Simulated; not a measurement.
Someone proposes this structure and relaxes it. [Si(Me)3Cl]+, start shape: square pyramidal with the centre at the apex.

```xyz
14

C      0.4378    -1.7263     0.0542
Si     0.4378    -0.0001     0.8592
C     -1.2885    -0.0001     0.0542
C      0.4378     1.7263     0.0542
Cl     2.2906    -0.0001    -0.0048
H      1.0908    -2.4098     0.5878
H     -0.5581    -2.1603     0.0487
H      0.7791    -1.6825    -0.9760
H     -1.5320    -0.9742    -0.3601
H     -2.0596     0.2519     0.7756
H     -1.3476     0.7216    -0.7555
H      1.2351     1.8203    -0.6765
H      0.5772     2.5083     0.7951
H     -0.5004     1.9250    -0.4558
```
Charge +1, spin multiplicity 2.

Calculation: PBE/def2-TZVP, unrestricted.

After 30 energy evaluations the energy has fallen by 127.8 kcal/mol and the intended bonds are there, in a shape that is four-coordinate with largest angles of 121° and 113°. The end point (Cs): minimum.

Final geometry:
Bond lengths (Å): C1–Si2 1.856, C1–H6 1.105, C1–H7 1.099, C1–H8 1.098, Si2–C3 2.109, Si2–C4 1.856, Si2–Cl5 2.040, C3–H9 1.094, C3–H10 1.098, C3–H11 1.094, C4–H12 1.098, C4–H13 1.105, C4–H14 1.099; angles (°): Si2–C1–H6 106.6, Si2–C1–H7 110.6, Si2–C1–H8 112.5, H6–C1–H7 108.8, H6–C1–H8 108.3, H7–C1–H8 109.9, C1–Si2–C3 103.9, C1–Si2–C4 120.5, C1–Si2–Cl5 113.3, C3–Si2–C4 103.9, C3–Si2–Cl5 98.1, C4–Si2–Cl5 113.3, Si2–C3–H9 103.8, Si2–C3–H10 96.8, Si2–C3–H11 103.8, H9–C3–H10 116.2, H9–C3–H11 116.0, H10–C3–H11 116.2, Si2–C4–H12 112.5, Si2–C4–H13 106.6, Si2–C4–H14 110.6, H12–C4–H13 108.3, H12–C4–H14 109.9, H13–C4–H14 108.8.

At the end point <S²> = 0.75. Bonds are judged by distance (1.2 times the sum of covalent radii, 1.32 for bridging hydrogen, 1.5 where pieces are held stiffly; atoms across a flat four-ring of two O, N, S or halogen bridges, and doubly bridged s-block atoms, are not joined).
